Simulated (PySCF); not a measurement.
Gas-phase reaction: 2 SnH₃Cl + Cl₂ → 2 SnH₂Cl₂ + 2 H

Method: PySCF energies (xtb for GFN2) plus ideal-gas RRHO corrections (1 bar). † marks an energy on the PBE0/def2-TZVP geometry and frequencies; other levels use their own. MP2 and CCSD(T) freeze the core. Open shells (unrestricted): H (multiplicity 2); the rest are closed-shell singlets. GFN2 has no spin-polarisation term. Sn: scalar-relativistic def2 core potential, no spin-orbit coupling. SnH₃Cl, SnH₂Cl₂: computed as isolated molecules; such fragments, hydroxides, amides, oligomers or adducts are transient or little studied in the gas. MP2 isn't extrapolated to the basis-set limit. CCSD(T) isn't extrapolated to the basis-set limit.

```tsv
level	ΔH°(298 K), kJ
BLYP/def2-TZVP†	125
CCSD(T)/def2-SVP†	75
GFN2-xTB	___
MP2/def2-SVP†	29
PBE0/def2-QZVP†	___
r2SCAN/def2-TZVP†	___
LDA/def2-TZVP†	145
ωB97M-V/def2-TZVP†	___
```

Task: What belongs in the gaps?

Result: 
- GFN2-xTB, ΔH°(298 K), kJ: 273
- PBE0/def2-QZVP†, ΔH°(298 K), kJ: 93
- r2SCAN/def2-TZVP†, ΔH°(298 K), kJ: 88
- ωB97M-V/def2-TZVP†, ΔH°(298 K), kJ: 103
